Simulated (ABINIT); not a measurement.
ABINIT run on Bi (R-3m, 2 atoms in the cell): self-consistent single point

Method of the run: PBE, norm-conserving pseudopotentials (PseudoDojo nc-sr-05 PBE standard) (plane waves; ABINIT).

This input was run:

```
# Bi, PseudoDojo nc-sr-05 PBE standard
pp_dirpath "./"
pseudos "Bi.upf"
acell 8.9696677684 8.9696677684 8.9696677684
rprim
         0.8776532527   -0.4792961173   -0.0000000001
         0.8776532527    0.4792961173   -0.0000000001
         0.6159043589   -0.0000000000    0.7878209319
natom 2
ntypat 1
znucl 83
typat 1 1
xcart
         2.6336831417   -0.0000000000    0.8750258097
         8.6213730193   -0.0000000000    2.8644007275
      Angstrom
ecut 66 Ry
ixc 11
occopt 3
tsmear 0.00367493
nband 21
kptopt 1
ngkpt 6 6 6
nshiftk 1
shiftk 0 0 0
nstep 80
toldfe 1.0e-09
prtwf 0
prtden 0
```

Log, with long lists cut:

```
 Symmetries : space group R-3 m (#166); Bravais hR (rhombohedral)

 -outvars: echo values of preprocessed input variables --------
            acell      8.9696677684E+00  8.9696677684E+00  8.9696677684E+00 Bohr
             ecut      3.30000000E+01 Hartree
              ixc          11
         kptrlatt        6    0    0      0    6    0      0    0    6
          kptrlen      5.15895232E+01
            natom           2
            nband          21
            ngfft          48      48      48
             nkpt          32
            nstep          80
             nsym          12
           ntypat           1
           occopt           3
            rprim      8.7765325270E-01 -4.7929611730E-01 -1.0000000000E-10
                       8.7765325270E-01  4.7929611730E-01 -1.0000000000E-10
                       6.1590435890E-01 -0.0000000000E+00  7.8782093190E-01
          spgroup         166
           toldfe      1.00000000E-09 Hartree
           tsmear      3.67493000E-03 Hartree
            typat      1  1
             xred      2.3400000102E-01  2.3400000102E-01  2.3400000103E-01
                       7.6600000334E-01  7.6600000334E-01  7.6600000336E-01
            znucl       83.00000

== DATASET  1 ==================================================================

 Exchange-correlation functional for the present dataset will be:
  GGA: Perdew-Burke-Ernzerhof functional - ixc=11
 Citation for XC functional:
  J.P.Perdew, K.Burke, M.Ernzerhof, PRL 77, 3865 (1996)

 Real(R)+Recip(G) space primitive vectors, cartesian coordinates (Bohr,Bohr^-1):
 R(1)=  7.8722581 -4.2991269 -0.0000000  G(1)=  0.0635142 -0.1163027 -0.0496543
 R(2)=  7.8722581  4.2991269 -0.0000000  G(2)=  0.0635142  0.1163027 -0.0496543
 R(3)=  5.5244575  0.0000000  7.0664920  G(3)=  0.0000000  0.0000000  0.1415129
 Unit cell volume ucvol=  4.7831441E+02 bohr^3
 Angles (23,13,12)=  5.72788808E+01  5.72788808E+01  5.72788808E+01 degrees

 getcut: wavevector=  0.0000  0.0000  0.0000  ngfft=  48  48  48
         ecut(hartree)=     33.000   => boxcut(ratio)=   2.06939

12 -101130 3 -1 1484                          pspcod,pspxc,lmax,lloc,mmax
     nproj     3     2     2     1

   2.59468609E+03                                ecore*ucvol(ha*bohr**3)

_setup2: Arith. and geom. avg. npw (full set) are    4331.727    4331.713

--- !BeginCycle
solver: {iscf: 7, nstep: 80, nline: 4, wfoptalg: 0, }
tolerances: {toldfe: 1.00E-09, }
...

     iter   Etot(hartree)      deltaE(h)  residm     vres2
 ETOT  1  -163.34479365071    -1.633E+02 6.415E-01 1.607E+00
 ETOT  2  -163.60203064221    -2.572E-01 2.284E-02 1.511E+00
 ETOT  3  -163.60221944376    -1.888E-04 2.452E-03 1.562E-01
 ETOT  4  -163.60222861517    -9.171E-06 1.840E-03 2.871E-02
 ETOT  5  -163.60223164704    -3.032E-06 5.256E-04 3.679E-03
 ETOT  6  -163.60223202771    -3.807E-07 7.964E-04 4.891E-05
 ETOT  7  -163.60223203102    -3.314E-09 4.028E-04 1.536E-06
 ETOT  8  -163.60223203116    -1.407E-10 2.965E-04 4.815E-08
 ETOT  9  -163.60223203117    -3.723E-12 8.887E-05 2.409E-09

 At SCF step    9, etot is converged :
  for the second time, diff in etot=  3.723E-12 < toldfe=  1.000E-09

 Cartesian components of stress tensor (hartree/bohr^3)
  sigma(1 1)= -5.33031787E-05  sigma(3 2)=  0.00000000E+00
  sigma(2 2)= -5.04366459E-05  sigma(3 1)= -9.52387859E-07
  sigma(3 3)= -5.07530732E-05  sigma(2 1)=  0.00000000E+00

 ----iterations are completed or convergence reached----

 reduced coordinates (array xred) for    2 atoms
       0.234000001021      0.234000001021      0.234000001033
       0.766000003343      0.766000003343      0.766000003355
 cartesian forces (eV/Angstrom) at end:
    1      0.07616490588844     0.00000000000000     0.02530534421327
    2     -0.07616490588844    -0.00000000000000    -0.02530534421327
 frms,max,avg= 4.6337362E-02 7.6164906E-02   0.000E+00  0.000E+00  0.000E+00 e/A
 length scales=  8.969667768400  8.969667768400  8.969667768400 bohr
              =  4.746543751662  4.746543751662  4.746543751662 angstroms
 Fermi (or HOMO) energy (hartree) =   0.17841   Average Vxc (hartree)=  -0.35909
 Eigenvalues (hartree) for nkpt=  32  k points:
 kpt#   1, nband= 21, wtk=  0.00463, kpt=  0.0000  0.0000  0.0000 (reduced coord)
  -0.66490   -0.66490   -0.65951   -0.65951   -0.65893   -0.65289   -0.65247   -0.65247
  -0.64796   -0.64796   -0.30154   -0.09732    0.12433    0.13388    0.13388    0.26982
   0.28658    0.28658    0.38549    0.39073    0.39091
      occupation numbers for kpt#   1
   2.00000    2.00000    2.00000    2.00000    2.00000    2.00000    2.00000    2.00000
   2.00000    2.00000    2.00000    2.00000    2.00000    1.99999    1.99999    0.00000
   0.00000    0.00000    0.00000    0.00000    0.00000
 prteigrs : prtvol=0 or 1, do not print more k-points.

--- !EnergyTerms
comment             : Components of total free energy in Hartree
kinetic             :  7.81754419110158E+01
hartree             :  3.55238110101649E+01
xc                  : -4.28215916805757E+01
Ewald energy        : -1.02301334585993E+02
psp_core            :  5.42464551444174E+00
local_psp           : -1.06859279719621E+02
non_local_psp       : -3.07435602226321E+01
internal            : -1.63601867773200E+02
'-kT*entropy'       : -3.64257967571025E-04
total_energy        : -1.63602232031167E+02
total_energy_eV     : -4.45184313615288E+03
band_energy         : -1.33809052973033E+01
...

-Cartesian components of stress tensor (GPa)         [Pressure=  1.5151E+00 GPa]
- sigma(1 1)= -1.56823340E+00  sigma(3 2)=  0.00000000E+00
- sigma(2 2)= -1.48389710E+00  sigma(3 1)= -2.80202135E-02
- sigma(3 3)= -1.49320671E+00  sigma(2 1)=  0.00000000E+00

 Calculation completed.
```

The run converged in 9 iterations.

The starting cell has typed, rounded lattice constants, without a prior relaxation at this level.

Cost on one core of a shared machine: roughly 50 s.
